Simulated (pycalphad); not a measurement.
Source of the numbers: pycalphad with the COST 507 light-alloy database (1999); pressure 1 atm. The database dates from 1999; later assessments differ in places, in temperatures and in the compounds included. Phase fractions are per mole of atoms. Diffusion is slow at the low end, where real alloys seldom reach equilibrium.

**Question.** Give the equilibrium state of Zn-0.23Cu (at.%) at 320 K.

**Answer.** 
```
T = 320.00 K, P = 101325 Pa, N = 1 mol of atoms
G = -13419 J/mol, H = 507 J/mol, S = 43.52 J/(mol K)  (SER reference)
chemical potentials (J/mol): Zn -13344, Cu -45960
phase             fraction      x(Zn)      x(Cu)
HCP_ZN              0.9920     0.9989     0.0011
HCP_A3              0.0080     0.8467     0.1533
```

HCP_A3 is hcp; HCP_ZN is hcp (Zn). In Cu-Zn the hcp model also describes the ε phase near CuZn₄.
